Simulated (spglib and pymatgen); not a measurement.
NbMoO₄: one structure

Space group Cmmm (No. 65); a = 6.693 Å, b = 6.779 Å, c = 3.146 Å, α = 90.00°, β = 90.00°, γ = 90.00°

```
atom  site  symmetry       x       y       z
----  ----  --------  ------  ------  ------
Nb      2c       mmm  0.0000  0.5000  0.5000
Mo      2a       mmm  0.0000  0.0000  0.0000
O       4h       2mm  0.3016  0.5000  0.5000
O       4i       m2m  0.0000  0.3024  0.0000
```

Problem. Which lines does a powder of this crystal give with Co Kα radiation (λ = 1.79026 Å)?

Solution. Simulated powder pattern, Co Kα, λ = 1.79026 Å (kinematic, ideal powder, no thermal factors, no anomalous dispersion; the 30 strongest lines at most, above 1 %, up to 2θ = 90°):

| 2θ (°) | I/Imax (%) | hkl |
|---|---|---|
| 30.62 | 70 | (020) |
| 31.03 | 67 | (200) |
| 39.88 | 100 | (111) |
| 44.16 | 25 | (220) |
| 45.69 | 3.5 | (021) |
| 45.98 | 4.2 | (201) |
| 49.43 | 1.4 | (130) |
| 60.76 | 43 | (131) |
| 61.23 | 42 | (311) |
| 63.76 | 11 | (040) |
| 64.68 | 11 | (400) |
| 69.38 | 10 | (002) |
| 72.60 | 9.4 | (240) |
| 73.25 | 9.2 | (420) |
| 77.71 | 9.7 | (022) |
| 77.93 | 9.6 | (202) |
| 78.33 | 27 | (331) |
| 86.00 | 9.3 | (222) |

Structure: Materials Project mp-1220430, relaxed with DFT. Worked out with spglib and pymatgen to 0.01 Å.
